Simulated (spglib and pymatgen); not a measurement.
# Nd(MnAl2)4 in I4/mmm

```cif
data_Al16Mn8Nd2
_chemical_formula_sum 'Nd2 Mn8 Al16'
_space_group_name_H-M_alt 'I4/mmm'
_space_group_IT_number 139
_space_group_name_Hall '-I 4 2'
_cell_length_a 8.88321
_cell_length_b 8.88321
_cell_length_c 5.19595
_cell_angle_alpha 90.000
_cell_angle_beta 90.000
_cell_angle_gamma 90.000
loop_
_atom_site_label
_atom_site_type_symbol
_atom_site_symmetry_multiplicity
_atom_site_Wyckoff_symbol
_atom_site_fract_x
_atom_site_fract_y
_atom_site_fract_z
_atom_site_occupancy
Nd1 Nd 2 a 0.00000 0.00000 0.00000 1
Mn1 Mn 8 f 0.25000 0.25000 0.25000 1
Al1 Al 8 i 0.00000 0.34033 0.00000 1
Al2 Al 8 j 0.00000 0.22737 0.50000 1
```

**Question.** Describe the stacking of atomic layers parallel to (101) and the surface mesh of an ideal cut.

**Answer.** Surface mesh 6.797 Å × 6.797 Å, angle 98.4°, area 45.71 Å². The stacking repeats (up to a lateral shift) every 4.485 Å. Layers (atoms within 0.1 Å grouped), per mesh:

```csv
layer,height (Å),atoms,gap to next (Å)
1,0.00,Al,0.30
2,0.30,Al,0.72
3,1.02,Al2 Mn2,0.72
4,1.74,Al,0.30
5,2.04,Al,1.22
6,3.26,Al2 Nd Mn2,1.22
```

The structure is the DFT-relaxed one (GGA, GGA+U or r2SCAN) of Materials Project entry mp-1104134. By spglib and pymatgen, symprec 0.01 Å.
